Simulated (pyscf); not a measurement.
H₃C–Ga (SMILES [CH3][Ga]), singlet

Gas-phase minimum from PySCF at ωB97X-D3(BJ)/def2-SVP, one conformer. Other isomers of H₃C–Ga [singlet] were not searched in full and may lie lower. 

```xyz
5

C     -1.1795    -0.5414     0.0093
Ga    -0.7260     0.5921     1.6295
H     -1.0796    -1.6203     0.2306
H     -2.2181    -0.3667    -0.3278
H     -0.5116    -0.3142    -0.8422
```

Bond lengths (Å): C1–Ga2 2.029, C1–H3 1.106, C1–H4 1.106, C1–H5 1.106. Bond angles (°): Ga2–C1–H3 111.4, Ga2–C1–H4 111.4, Ga2–C1–H5 111.4, H3–C1–H4 107.5, H3–C1–H5 107.5, H4–C1–H5 107.5.

Properties at ωB97X-D3(BJ)/def2-SVP:

```
Property                                                                                                                                                               Result
---------------------------------------------------------------------------------------------------------------------  ------------------------------------------------------
Harmonic wavenumbers, unscaled                                                                                         488, 488, 508, 1195, 1421, 1421, 3025, 3128, 3128 cm⁻¹
Zero-point energy                                                                                                                                               21.2 kcal/mol
Rotational symmetry number                                                                                                                                                  3
Entropy of this conformer at 298 K and 1 atm, rigid rotor and harmonic oscillator, modes under 100 cm⁻¹ raised to 100                                         250.7 J/(mol K)
Dipole moment                                                                                                                                                          0.70 D
```

Single-point totals, which compare only within one level (frozen core for MP2 and CC):

```csv
level,total energy (hartree)
ωB97X-D3(BJ)/def2-TZVP,-1964.73972
PBE/def2-TZVP,-1964.40802
r²SCAN/def2-TZVP,-1964.71554
B3LYP-D3(BJ)/def2-TZVP,-1964.82209
PBE0-D3(BJ)/def2-TZVP,-1964.45442
M06-2X/def2-TZVP,-1964.72978
ωB97M-D3(BJ)/def2-TZVP,-1964.79810
HF/def2-TZVPP,-1962.85961
MP2/def2-TZVPP,-1963.24463
CCSD/def2-TZVPP,-1963.26112
CCSD(T)/def2-TZVPP,-1963.27741
```

The CCSD(T) − MP2 part came from the unnamed code, without density fitting, on the same reference. The frozen core leaves the outer d or s,p core shells of the metals and heavy elements correlated in the MP2 and CC values, and def2-TZVPP describes them poorly, so these totals are far from the basis limit. Elements up to Kr have no core potential and no relativistic terms here.
